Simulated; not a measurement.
Worked example: self-consistent single point of NaCaZrNbO6 (P1, 10 atoms in the cell) in the unnamed code.

Method of the run: PBE0 (plane waves, PAW; the unnamed code).

```
CELL_PARAMETERS angstrom
      0.00000     4.09009     4.09009
      4.09009     0.00000     4.09009
      4.09009     4.09009     0.00000
ATOMIC_POSITIONS crystal
  Na 0.25175 0.25697 0.23978
  Ca 0.75149 0.74847 0.74959
  Zr 0.50746 0.49800 0.49117
  Nb 0.99662 0.00213 0.99832
  O  0.75190 0.25121 0.24447
  O  0.75992 0.24252 0.75676
  O  0.23778 0.75413 0.76016
  O  0.24658 0.75243 0.24289
  O  0.75509 0.75199 0.25520
  O  0.24140 0.24214 0.76166
```

Reference input (self-consistent single point, DFT, PBE0, plane waves, default PAW files): basis.ecutwfc = 420 eV; kpoints.mp_grid.grid = 3 3 3; hamiltonian.xc = pbe0; hamiltonian.pseudopotentials = {kind: paw}, with the files named one by one; scf.occupations.method = fixed. This run's input differs from it in these lines:

Input for the unnamed code:
```diff
@@ -17,3 +17,3 @@
 basis:
-  ecutwfc: 420.0
+  ecutwfc: 485.0
 kpoints:
```

Log, with long lists cut:

```
   [... inner SCF lines left out ...]
SCF 1 stopped early in 3 iterations: F = -15457.335733 eV  dr2 = 2.31e-4
Functional: x = 0.75 pbe(κ = 0.804, μ = 0.2195149727645171) + 0.25 exact, c = pbe(β = 0.06672455060314922)
Exchange kernel: α = 0.2500, full range, Wigner–Seitz truncation, v(0) = 8285.2569 eV·Å³, q-mesh 3×3×3, nearest image of the exchange supercell L = 17.35 Å, …
SCF 2 stopped early in 7 iterations: F = -15461.861859 eV  dr2 = 9.82e-6
hybrid outer 1: dexx = +6.559e-2 eV, tail = 7.00e-5 eV
Exchange kernel: α = 0.2500, full range, Wigner–Seitz truncation, v(0) = 8285.2569 eV·Å³, q-mesh 3×3×3, nearest image of the exchange supercell L = 17.35 Å, …
SCF 3 converged in 7 iterations: F = -15461.861571 eV  dr2 = 5.79e-10
hybrid outer 2: dexx = +2.036e-6 eV, tail = 1.85e-8 eV, Δε = 3.14e-3 eV (about 5.66e-5 eV left of the loop's levels), ΔF = 3.69e-3 eV/Å (tail 3.42e-4)
solve of the band table under the exchange operator …
the search or the solves at the SCF's close seem to have found levels that the self-consistency loop had missed (the run counts 3) …
hybrid SCF converged: 2 outer / 14 inner (+3 warm-up), last move |dexx| = 2.04e-6 eV, tail = 1.85e-8 eV
   [... lines left out ...]
Free energy (F): -15461.861571 eV
Fermi energy:    6.041642 eV
   [... lines left out ...]
  atom  10  O     -0.00483064     0.07996195    -0.13654042
--- Stress (GPa, compression-positive) ---
       -8.034897       0.202539       0.084452
        0.202539      -8.262243      -0.175378
        0.084452      -0.175378      -8.446727
  P = ⅓ Tr σ = -8.2480 GPa (-82.480 kbar)
  The stress holds the Pulay correction. Without it, at fixed plane waves, as pw.x and ABINIT print it: P = -8.2587 GPa
```

The run converged, with 17 iterations in all over 3 SCF loops. Against the reference run the free energy drops by 2.1 meV/atom, the pressure stays at -8.25 GPa, the largest force moves little (1.051 to 1.050 eV/Å) and the gap on the mesh stays at 4.493 eV.

The starting cell comes from a database of computed structures (which also holds hypothetical and non-ambient phases and stackings), without a prior relaxation at this level. Its atoms were displaced at random from the sites of space group no. 216. Forces in this geometry exceed 1 eV/Å. The unnamed code's pressure includes its estimate of the finite-basis (Pulay) stress.

Cost on one core of a shared machine: roughly 3 min.
